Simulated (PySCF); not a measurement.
Gas-phase reaction: SiH₂ + SiCl₂ + 2 Cl → 2 SiHCl₂

Energies from PySCF, thermal terms from the rigid-rotor harmonic-oscillator model, ideal gas at 1 bar. † marks an energy on the PBE0/def2-TZVP geometry and frequencies; other levels use their own. CCSD(T) freezes the core. 6-31G* has spherical d functions here. Open shells (unrestricted): Cl (multiplicity 2, electronic degeneracy 6), SiHCl₂ (multiplicity 2); the rest are closed-shell singlets. Spin-orbit splitting is ignored; it lowers the true energy and changes the entropy of Cl. B3LYP is the form with VWN-RPA correlation. SiHCl₂: computed as isolated molecules; such fragments, hydroxides, amides, oligomers or adducts are transient or little studied in the gas. CCSD(T) isn't extrapolated to the basis-set limit; its ΔH°(298 K) is -561.0 kJ in def2-SVP and -616.1 kJ in def2-TZVPP. The harmonic model lacks anharmonicity and excited electronic states, which grow with temperature; levels with a mode under 35 cm⁻¹ are left out.

ΔH° and ΔS° at 298 K: B3LYP/6-31G* -588 kJ, -232 J/K; BLYP/def2-TZVP† -598 kJ, -233 J/K; CCSD(T)/def2-TZVPP† -616 kJ, -233 J/K.

Task: With the heat capacities included, give log10 K (1 bar) at 1000, 1200, 1400, 1600, 2000 K from B3LYP/6-31G*, BLYP/def2-TZVP†, CCSD(T)/def2-TZVPP†.

Result: 
```
T (K)  B3LYP/6-31G*  BLYP/def2-TZVP†  CCSD(T)/def2-TZVPP†
-----  ------------  ---------------  -------------------
1000           18.5             19.0                 20.0
1200           13.4             13.8                 14.6
1400            9.8             10.1                 10.8
1600            7.1              7.3                  7.9
2000            3.2              3.5                  3.9
```
